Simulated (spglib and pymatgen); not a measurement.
**ZrHg structure problem**

The cell below is in an arbitrary setting: basis, origin, orientation and order of atoms are not standard.

```
CELL_PARAMETERS angstrom
      0.65261     2.28383    -4.75407
      1.38776    -2.61661    -1.06650
     -1.09635    -4.31265    -0.13775
ATOMIC_POSITIONS crystal
  Hg 0.44957 0.82639 0.42064
  Zr 0.94957 0.32639 0.42064
```

Reduce this cell to its standard setting and name the space group.

Tetragonal, point group 4/mmm, Pearson symbol tP2; the primitive cell holds 2 atoms. Sites, in one of the equivalent choices of origin:

Space group P4/mmm (No. 123); a = 3.148 Å, b = 3.148 Å, c = 4.282 Å, α = 90.00°, β = 90.00°, γ = 90.00°

| atom | site | symmetry | x | y | z |
|---|---|---|---|---|---|
| Zr | 1d | 4/mmm | 0.5000 | 0.5000 | 0.5000 |
| Hg | 1a | 4/mmm | 0.0000 | 0.0000 | 0.0000 |

Coordinates from mp-2510 of the Materials Project (computed, not measured). (spglib and pymatgen; tolerance 0.01 Å.)
